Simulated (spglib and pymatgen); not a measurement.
CeAlGe in I4₁md

Space group I4₁md (No. 109); a = b = 4.270 Å, c = 14.866 Å, α = β = γ = 90.00°

```tsv
atom	site	symmetry	x	y	z
Ce	4a	2mm.	0.0000	0.0000	0.0818
Al	4a	2mm.	0.0000	0.0000	0.6654
Ge	4a	2mm.	0.0000	0.0000	0.4997
```

**Question.** List all atoms of the conventional cell.

**Answer.** 12 atoms, in fractional coordinates:

```tsv
atom	x	y	z
Ce	0.0000	0.0000	0.0818
Ce	0.0000	0.5000	0.3318
Ce	0.5000	0.0000	0.8318
Ce	0.5000	0.5000	0.5818
Al	0.0000	0.0000	0.6654
Al	0.0000	0.5000	0.9154
Al	0.5000	0.0000	0.4154
Al	0.5000	0.5000	0.1654
Ge	0.0000	0.0000	0.4997
Ge	0.0000	0.5000	0.7497
Ge	0.5000	0.0000	0.2497
Ge	0.5000	0.5000	0.9997
```

Coordinates from mp-1206928 of the Materials Project (computed, not measured). By spglib and pymatgen, symprec 0.01 Å.
